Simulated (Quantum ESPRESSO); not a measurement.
## Quadrupole interaction in Li$_{2}$GePbS$_{4}$

```xyz
8
Lattice="-3.2852 3.2852 3.9543 3.2852 -3.2852 3.9543 3.2852 3.2852 -3.9543" Properties=species:S:1:pos:R:3 pbc="T T T"
Li     0.0000     3.2852     1.9771
Li     3.2852     0.0000     1.9771
Ge     0.0000     0.0000     3.9543
Pb     0.0000     0.0000     0.0000
S      1.2945    -1.2945     5.2419
S      1.9908     1.9908    -1.2876
S     -1.2945     1.2945     5.2419
S      1.2945     1.2945     2.6667
```
Geometry: a computed entry of the Materials Project; it was not checked against measured cells. It is Li2GePbS4 in I-42m; whether this form has been observed was not checked. Stability against distortions was not tested.

Principal values are ordered |Vxx| ≤ |Vyy| ≤ |Vzz|, η = (Vxx − Vyy)/Vzz, and C_Q = eQVzz/h is given by its size. Cores are frozen. Against all-electron runs on small test molecules, this scheme's |Vzz| missed by +6 % on Li, −3 % on S. Pb had no test against all-electron runs. Spin–orbit coupling is left out, a limit on Pb.

Quadrupole moments taken as inputs (sizes, barn, from the tables of PySCF and pymatgen): ⁷Li 0.0401, ⁷³Ge 0.196, ³³S 0.0678.

Problem. What do the calculations give at each independent site (field gradients by a PBE PAW density (pw.x of a modified build of Quantum ESPRESSO, JTH datasets) with the all-electron reconstruction of Petrilli and co-workers, 20 Ha, k-mesh 5×5×5 through Γ)?

Solution. 
```tsv
site	site symmetry	Vzz (10²¹ V/m²)	η_Q	∣C_Q∣ (MHz)
Li (atoms 1, 2)	-4	0.22	0.00	0.21 (⁷Li)
Ge (atom 3)	-42m	under 0.2	–	under 0.92 (⁷³Ge)
Pb (atom 4)	-42m	0.84	0.00	–
S (atoms 5, 6, 7, 8)	m	12.95	0.54	21.2 (³³S)
```
